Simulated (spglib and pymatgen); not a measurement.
# Y(Co$_{2}$B)$_{6}$ in R-3m

Space group R-3m, hexagonal axes (No. 166); a = b = 9.3452 Å, c = 7.3552 Å, α = β = 90.00°, γ = 120.00°

```
atom  site  symmetry       x       y       z
----  ----  --------  ------  ------  ------
Y       3a       -3m  0.0000  0.0000  0.0000
Co     18g        .2  0.3673  0.3673  0.5000
Co     18h        .m  0.0907  0.1813  0.3669
B      18h        .m  0.1842  0.3685  0.0467
```

Task: Decompose the zone-centre vibrations into irreducible representations and say which are IR or Raman active.

Result: Point group -3m, 19 atoms in the primitive cell, 57 modes. Γ = 5A1g + 4A2g + 9Eg + 3A1u + 7A2u + 10Eu. Acoustic: A2u + Eu. IR active: 6A2u + 9Eu. Raman active: 5A1g + 9Eg. Silent: 4A2g + 3A1u. (Labels as in phonopy's character tables, standard setting.)

Coordinates from mp-1188251 of the Materials Project (computed, not measured). By spglib and pymatgen, symprec 0.01 Å.
